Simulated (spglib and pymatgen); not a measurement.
Simulated powder pattern, Co Kα, λ = 1.79026 Å (kinematic, ideal powder, no thermal factors, no anomalous dispersion; the 14 strongest lines at most, above 1 %, up to 2θ = 90°):

| 2θ (°) | I/Imax (%) |
|---|---|
| 30.79 | 61 |
| 31.12 | 45 |
| 34.30 | 77 |
| 35.52 | 88 |
| 35.97 | 42 |
| 36.41 | 76 |
| 36.59 | 100 |
| 39.07 | 40 |
| 39.55 | 100 |
| 43.30 | 53 |
| 43.59 | 51 |
| 46.04 | 49 |
| 48.70 | 85 |
| 51.66 | 51 |

Problem. Which structure gives this pattern?
(A) Gd2Te3, Pnma (No. 62), a = 12.0720 Å, b = 4.3418 Å, c = 11.9460 Å, α = β = γ = 90.00°
(B) TePb, Pnma (No. 62), a = 13.9341 Å, b = 4.6567 Å, c = 4.5875 Å, α = β = γ = 90.00°
(C) Te2Mo, P-6m2 (No. 187), a = b = 3.5602 Å, c = 17.5241 Å, α = β = 90.00°, γ = 120.00°
(D) In2Te3, R-3m, hexagonal axes (No. 166), a = b = 4.3482 Å, c = 29.3671 Å, α = β = 90.00°, γ = 120.00°

Solution. A, Gd2Te3, Pnma (No. 62), a = 12.0720 Å, b = 4.3418 Å, c = 11.9460 Å, α = β = γ = 90.00°

Other candidates: TePb, DFT-relaxed, Materials Project mp-1079574; In2Te3, DFT-relaxed, Materials Project mp-1068510; Te2Mo, DFT-relaxed, Materials Project mp-1023935.

Coordinates from mp-1105966 of the Materials Project (computed, not measured). Analysis: spglib and pymatgen, 0.01 Å.
